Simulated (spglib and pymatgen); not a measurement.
# VAgO₃: a form to analyse

```cif
data_Ag8O24V8
_chemical_formula_sum 'V8 Ag8 O24'
_space_group_name_H-M_alt 'Cm'
_space_group_IT_number 8
_space_group_name_Hall 'C -2y'
_cell_length_a 17.98906
_cell_length_b 3.57033
_cell_length_c 8.00755
_cell_angle_alpha 90.000
_cell_angle_beta 104.528
_cell_angle_gamma 90.000
loop_
_space_group_symop_operation_xyz
  'x, y, z'
  'x, -y, z'
  'x+1/2, y+1/2, z'
  'x+1/2, -y+1/2, z'
loop_
_atom_site_label
_atom_site_type_symbol
_atom_site_symmetry_multiplicity
_atom_site_Wyckoff_symbol
_atom_site_fract_x
_atom_site_fract_y
_atom_site_fract_z
_atom_site_occupancy
V1 V 2 a 0.17890 0.50000 0.56270 1
V2 V 2 a 0.12670 0.00000 0.22740 1
V3 V 2 a 0.32020 0.00000 0.43430 1
V4 V 2 a 0.36900 0.50000 0.76970 1
Ag1 Ag 2 a 0.24700 0.50000 0.04130 1
Ag2 Ag 2 a 0.49970 0.50000 0.50190 1
Ag3 Ag 2 a 0.04730 0.50000 0.86480 1
Ag4 Ag 2 a 0.44970 0.00000 0.13100 1
O1 O 2 a 0.34820 0.00000 0.70580 1
O2 O 2 a 0.25950 0.00000 0.23280 1
O3 O 2 a 0.09130 0.50000 0.59860 1
O4 O 2 a 0.37780 0.50000 0.98560 1
O5 O 2 a 0.14930 0.50000 0.28670 1
O6 O 2 a 0.11910 0.00000 0.01190 1
O7 O 2 a 0.18840 0.00000 0.49390 1
O8 O 2 a 0.24020 0.50000 0.75900 1
O9 O 2 a 0.30850 0.50000 0.49670 1
O10 O 2 a 0.03330 0.00000 0.23860 1
O11 O 2 a 0.46290 0.50000 0.76040 1
O12 O 2 a 0.40790 0.00000 0.39970 1
```

**Question.** List the strongest reflections for neutron radiation (λ = 1.5401 Å).

**Answer.** Simulated powder pattern, neutron, λ = 1.5401 Å (kinematic, ideal powder, no thermal factors, coherent scattering alone; the 30 strongest lines at most, above 1 %, up to 2θ = 90°):

```csv
2θ (°),d (Å),I/Imax (%),hkl
33.57,2.666,12,(-2 0 3)+(-6 0 2)
34.99,2.562,18,(-3 1 2)
35.64,2.516,28,(-4 0 3)
35.98,2.493,9.1,(510)
39.88,2.258,100,(511)
39.97,2.253,22,(312)
40.07,2.248,16,(-8 0 1)
42.79,2.111,23,(-3 1 3)
45.73,1.982,17,(-7 1 2)
45.76,1.981,31,(-5 1 3)
46.83,1.938,9.0,(004)
50.71,1.798,13,(204)+(-10 0 1)
51.11,1.785,45,(020)
51.82,1.762,8.6,(-10 0 2)
53.80,1.702,11,(-9 1 2)
55.28,1.660,36,(114)
62.21,1.491,8.4,(803)
62.55,1.483,8.4,(-2 2 3)+(-6 2 2)
63.78,1.458,8.4,(10 0 2)
63.86,1.456,21,(-4 2 3)
66.85,1.398,14,(-8 2 1)
71.82,1.313,9.4,(024)
74.86,1.267,14,(224)+(-10 2 1)
75.76,1.254,22,(13 1 0)+(-10 2 2)
76.50,1.244,9.9,(605)+(14 0 0)
80.83,1.188,18,(-13 1 4)
84.60,1.144,12,(823)
86.01,1.129,12,(10 2 2)
86.54,1.123,11,(-8 2 5)
88.67,1.102,31,(531)
```

Coordinates from mp-559736 of the Materials Project (computed, not measured). By spglib and pymatgen, symprec 0.01 Å.
